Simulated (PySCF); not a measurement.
Gas-phase reaction: SnH2Cl2 + 2 O ⇌ Sn(OH)2 + Cl2

Method: PySCF energies plus ideal-gas RRHO corrections (1 bar). † marks an energy on the PBE0/def2-TZVP geometry and frequencies. CCSD(T) freezes the core. Open shells (unrestricted): O (multiplicity 3, electronic degeneracy 9); the rest are closed-shell singlets. Spin-orbit splitting is ignored; it lowers the true energy and changes the entropy of O. B3LYP is the form with VWN-RPA correlation. Sn: scalar-relativistic def2 core potential, no spin-orbit coupling. SnH2Cl2, Sn(OH)2: computed as isolated molecules; such fragments, hydroxides, amides, oligomers or adducts are transient or little studied in the gas. CCSD(T) isn't extrapolated to the basis-set limit; its ΔH°(298 K) is -553.4 kJ in def2-SVP and -653.1 kJ in def2-TZVPP. The harmonic model lacks anharmonicity and excited electronic states, which grow with temperature; levels with a mode under 35 cm⁻¹ are left out. Internal rotation in Sn(OH)2 is treated as a harmonic vibration of one conformer, which makes the entropy rough. Soft modes under 120 cm⁻¹ make the harmonic entropy rough for SnH2Cl2.

ΔH° and ΔS° at 298 K: B3LYP/def2-TZVP† -699 kJ, -120 J/K; BLYP/def2-TZVP† -761 kJ, -120 J/K; CCSD(T)/def2-SVP† -553 kJ, -120 J/K.

Problem. With the heat capacities included, give log10 K (1 bar) at 500, 1000, 1600, 1800, 2500 K from B3LYP/def2-TZVP†, BLYP/def2-TZVP†, CCSD(T)/def2-SVP†.

Solution. 
```
T (K)  B3LYP/def2-TZVP†  BLYP/def2-TZVP†  CCSD(T)/def2-SVP†
-----  ----------------  ---------------  -----------------
500                66.7             73.2               51.5
1000               30.0             33.2               22.4
1600               16.1             18.1               11.3
1800               13.5             15.3                9.3
2500                7.6              9.0                4.6
```
